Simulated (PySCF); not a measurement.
Gas-phase reaction: 5 H2SiO → 3 SiO + Si2H6 + 2 H2O

Energies from PySCF, thermal terms from the rigid-rotor harmonic-oscillator model, ideal gas at 1 bar. † marks an energy on the PBE0/def2-TZVP geometry and frequencies; other levels use their own. MP2 freezes the core. 6-31G* has spherical d functions here. All species are closed-shell singlets. B3LYP is the form with VWN-RPA correlation. H2SiO: computed as isolated molecules; such fragments, hydroxides, amides, oligomers or adducts are transient or little studied in the gas. MP2 isn't extrapolated to the basis-set limit; its ΔH°(298 K) is -221.5 kJ in def2-SVP and -164.7 kJ in def2-TZVPP. The harmonic model lacks anharmonicity and excited electronic states, which grow with temperature; levels with a mode under 35 cm⁻¹ are left out. Internal rotation in Si2H6 is treated as a harmonic vibration of one conformer, which makes the entropy rough.

| level | ΔE electronic, kJ | ΔH°(298 K), kJ | ΔS°(298 K), J/K | ΔG°(1200 K), kJ |
|---|---|---|---|---|
| B3LYP/6-31G* | -189 | -162 | 111 | -301 |
| B3LYP/def2-TZVP† | -188 | -158 | 111 | -296 |
| HF/6-31G* | -238 | -212 | 112 | -356 |
| MP2/def2-SVP† | -252 | -221 | 111 | -359 |
| PBE/def2-SVP | -216 | -186 | 110 | -322 |
| PBE/def2-TZVP† | -192 | -162 | 111 | -300 |
| PBE0/def2-QZVP† | -224 | -194 | 111 | -332 |
| PBE0/def2-SVP† | -254 | -224 | 111 | -362 |
| ωB97X-V/def2-TZVP† | -190 | -160 | 111 | -298 |
ΔH° is lowest at PBE0/def2-SVP† and highest at B3LYP/def2-TZVP†. No reference value is set beside these.
